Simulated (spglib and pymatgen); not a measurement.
Simulated powder pattern, Fe Kα, λ = 1.93735 Å (kinematic, ideal powder, no thermal factors, no anomalous dispersion; the 14 strongest lines at most, above 1 %, up to 2θ = 90°):

```
2θ (°)  I/Imax (%)
------  ----------
27.49          100
27.83           45
28.98           15
30.06           10
32.70           14
34.57           10
36.42           32
37.24           13
40.84           17
42.43           12
56.46           13
56.76          9.0
60.56           15
66.42           11
```

Q: Which structure gives this pattern?
A) YPtF7, P2₁/c (No. 14), a = 8.7819 Å, b = 5.4197 Å, c = 11.8800 Å, α = γ = 90.00°, β = 117.70°
B) PrPtF7, P2₁/c (No. 14), a = 9.1674 Å, b = 5.5525 Å, c = 12.2922 Å, α = γ = 90.00°, β = 118.52°
C) TbPtF7, P2₁/c (No. 14), a = 8.8223 Å, b = 5.4471 Å, c = 11.8937 Å, α = γ = 90.00°, β = 117.88°
D) SmPtF7, P2₁/c (No. 14), a = 8.9751 Å, b = 5.5068 Å, c = 12.0633 Å, α = γ = 90.00°, β = 118.11°

A: B, PrPtF7, P2₁/c (No. 14), a = 9.1674 Å, b = 5.5525 Å, c = 12.2922 Å, α = γ = 90.00°, β = 118.52°

Other candidates: TbPtF7, DFT-relaxed, Materials Project mp-1208369; SmPtF7, DFT-relaxed, Materials Project mp-17569; YPtF7, DFT-relaxed, Materials Project mp-1207656.

Coordinates from mp-17446 of the Materials Project (computed, not measured). Worked out with spglib and pymatgen to 0.01 Å.
